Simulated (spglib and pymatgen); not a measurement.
```cif
data_Er16Mg8Se32
_chemical_formula_sum 'Er16 Mg8 Se32'
_space_group_name_H-M_alt 'Fd-3m :1'
_space_group_IT_number 227
_space_group_name_Hall 'F 4d 2 3 -1d'
_cell_length_a 11.53986
_cell_length_b 11.53986
_cell_length_c 11.53986
_cell_angle_alpha 90.000
_cell_angle_beta 90.000
_cell_angle_gamma 90.000
loop_
_atom_site_label
_atom_site_type_symbol
_atom_site_symmetry_multiplicity
_atom_site_Wyckoff_symbol
_atom_site_fract_x
_atom_site_fract_y
_atom_site_fract_z
_atom_site_occupancy
Er1 Er 16 c 0.12500 0.12500 0.12500 1
Mg1 Mg 8 b 0.50000 0.50000 0.50000 1
Se1 Se 32 e 0.36988 0.36988 0.36988 1
```

Problem. Compute the powder pattern for Cu Kα radiation (λ = 1.54184 Å).

Solution. Simulated powder pattern, Cu Kα, λ = 1.54184 Å (kinematic, ideal powder, no thermal factors, no anomalous dispersion; the 30 strongest lines at most, above 1 %, up to 2θ = 90°):

```csv
2θ (°),I/Imax (%),hkl
13.29,65,(111)
25.60,54,(311)
31.00,100,(400)
33.86,13,(331)
40.62,28,(511)+(333)
44.41,87,(440)
46.56,18,(531)
51.96,8.0,(533)
55.14,26,(444)
56.99,11,(551)+(711)
61.75,13,(553)+(731)
64.61,14,(800)
70.70,8.5,(751)+(555)
73.39,33,(840)
74.98,6.2,(911)+(753)
79.18,6.9,(931)
81.77,28,(844)
83.32,4.0,(933)+(755)
87.42,8.2,(951)+(773)
```

Structure: Materials Project mp-1103561, relaxed with DFT. Worked out with spglib and pymatgen to 0.01 Å.
